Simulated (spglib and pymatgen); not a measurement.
Space group Pnma (No. 62); a = 7.625 Å, b = 4.597 Å, c = 8.553 Å, α = 90.00°, β = 90.00°, γ = 90.00°

```tsv
atom	site	symmetry	x	y	z
Sr	4c	.m.	0.0314	0.2500	0.3206
In	4c	.m.	0.1442	0.2500	0.9363
Pd	4c	.m.	0.2209	0.7500	0.1223
```

All Pd atoms are moved by 0.15 Å along [010], the rest is kept.

Give the symmetry of the changed crystal and its independent sites.

Orthorhombic, point group mm2 (order 4, from 8), Pearson symbol oP12. (No energy is implied.) Sites in one of the equivalent settings:

Space group Pna2₁ (No. 33); a = 7.6253 Å, b = 8.5531 Å, c = 4.5965 Å, α = β = γ = 90.00°

| atom | site | symmetry | x | y | z |
|---|---|---|---|---|---|
| Sr | 4a | 1 | 0.0314 | 0.3206 | 0.2500 |
| In | 4a | 1 | 0.1442 | 0.9363 | 0.2500 |
| Pd | 4a | 1 | 0.2209 | 0.1223 | 0.7174 |

Coordinates from mp-1095684 of the Materials Project (computed, not measured). By spglib and pymatgen, symprec 0.01 Å.
